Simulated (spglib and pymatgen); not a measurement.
Space group Amm2 (No. 38); a = 4.285 Å, b = 3.908 Å, c = 22.472 Å, α = β = γ = 90.00°

```json
[
 {"atom": "Yb", "site": "2a", "symmetry": "mm2", "x": "0.0000", "y": "0.0000", "z": "0.0004"},
 {"atom": "Yb", "site": "2a", "symmetry": "mm2", "x": "0.0000", "y": "0.0000", "z": "0.3335"},
 {"atom": "Ge", "site": "2a", "symmetry": "mm2", "x": "0.0000", "y": "0.0000", "z": "0.7171"},
 {"atom": "Ge", "site": "2a", "symmetry": "mm2", "x": "0.0000", "y": "0.0000", "z": "0.6066"},
 {"atom": "Ge", "site": "2b", "symmetry": "mm2", "x": "0.5000", "y": "0.5000", "z": "0.9557"},
 {"atom": "Ge", "site": "2b", "symmetry": "mm2", "x": "0.5000", "y": "0.5000", "z": "0.3887"},
 {"atom": "Ge", "site": "2b", "symmetry": "mm2", "x": "0.5000", "y": "0.5000", "z": "0.5997"},
 {"atom": "Ge", "site": "2b", "symmetry": "mm2", "x": "0.5000", "y": "0.5000", "z": "0.7101"},
 {"atom": "Pt", "site": "2b", "symmetry": "mm2", "x": "0.5000", "y": "0.5000", "z": "0.2803"}
]
```

Problem. Expand the sites to the full conventional cell.

Solution. 18 atoms, in fractional coordinates:

```
atom       x       y       z
----  ------  ------  ------
Yb    0.0000  0.0000  0.0004
Yb    0.0000  0.5000  0.5004
Yb    0.0000  0.0000  0.3335
Yb    0.0000  0.5000  0.8335
Ge    0.0000  0.0000  0.7171
Ge    0.0000  0.5000  0.2171
Ge    0.0000  0.0000  0.6066
Ge    0.0000  0.5000  0.1066
Ge    0.5000  0.0000  0.4557
Ge    0.5000  0.5000  0.9557
Ge    0.5000  0.0000  0.8887
Ge    0.5000  0.5000  0.3887
Ge    0.5000  0.0000  0.0997
Ge    0.5000  0.5000  0.5997
Ge    0.5000  0.0000  0.2101
Ge    0.5000  0.5000  0.7101
Pt    0.5000  0.0000  0.7803
Pt    0.5000  0.5000  0.2803
```

The structure is the DFT-relaxed one (GGA, GGA+U or r2SCAN) of Materials Project entry mp-1092256. (spglib and pymatgen; tolerance 0.01 Å.)
